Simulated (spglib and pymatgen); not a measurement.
```yaml
crystal:
  lattice:
    - [3.71291, 0.00000, 0.00000]
    - [-1.85645, 3.21547, 0.00000]
    - [0.00000, 0.00000, 8.18097]
  atoms:
    - { symbol: Ho, position: [0.33333, 0.66667, 0.82343] }
    - { symbol: Ho, position: [0.66667, 0.33333, 0.17657] }
    - { symbol: C, position: [0.00000, 0.00000, 0.50000] }
    - { symbol: N, position: [0.00000, 0.00000, 0.65110] }
    - { symbol: N, position: [0.00000, 0.00000, 0.34890] }
    - { symbol: O, position: [0.66667, 0.33333, 0.89720] }
    - { symbol: O, position: [0.33333, 0.66667, 0.10280] }
```

Q: Convert this structure to an XYZ file.

A: 
```xyz
7
Lattice="3.7129 0.0000 0.0000 -1.8565 3.2155 0.0000 0.0000 0.0000 8.1810" Properties=species:S:1:pos:R:3 pbc="T T T"
Ho     0.0000     2.1436     6.7365
Ho     1.8565     1.0718     1.4445
C      0.0000     0.0000     4.0905
N      0.0000     0.0000     5.3266
N      0.0000     0.0000     2.8543
O      1.8565     1.0718     7.3400
O      0.0000     2.1436     0.8410
```

Structure: Materials Project mp-20374, relaxed with DFT. By spglib and pymatgen, symprec 0.01 Å.
